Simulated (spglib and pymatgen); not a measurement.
LiTmSn in P6₃mc

Space group P6₃mc (No. 186); a = b = 9.2446 Å, c = 7.1973 Å, α = β = 90.00°, γ = 120.00°

```tsv
atom	site	symmetry	x	y	z
Li	6c	.m.	0.1669	0.3338	0.2113
Li	2b	3m.	0.6667	0.3333	0.3232
Tm	2a	3m.	0.0000	0.0000	0.0009
Tm	6c	.m.	0.5112	0.0224	0.0067
Sn	6c	.m.	0.3334	0.1667	0.2698
Sn	2b	3m.	0.3333	0.6667	0.2414
```

Problem. Generate every atomic position in the conventional cell.

Solution. 24 atoms, in fractional coordinates:

```tsv
atom	x	y	z
Li	0.1669	0.3338	0.2113
Li	0.1669	0.8331	0.2113
Li	0.3338	0.1669	0.7113
Li	0.6662	0.8331	0.2113
Li	0.8331	0.1669	0.7113
Li	0.8331	0.6662	0.7113
Li	0.3333	0.6667	0.8232
Li	0.6667	0.3333	0.3232
Tm	0.0000	0.0000	0.0009
Tm	0.0000	0.0000	0.5009
Tm	0.0224	0.5112	0.5067
Tm	0.4888	0.5112	0.5067
Tm	0.4888	0.9776	0.5067
Tm	0.5112	0.0224	0.0067
Tm	0.5112	0.4888	0.0067
Tm	0.9776	0.4888	0.0067
Sn	0.1667	0.3333	0.7698
Sn	0.1667	0.8333	0.7698
Sn	0.3333	0.1667	0.2698
Sn	0.6667	0.8333	0.7698
Sn	0.8333	0.1667	0.2698
Sn	0.8333	0.6667	0.2698
Sn	0.3333	0.6667	0.2414
Sn	0.6667	0.3333	0.7414
```

Structure: Materials Project mp-18189, relaxed with DFT. Analysis: spglib and pymatgen, 0.01 Å.
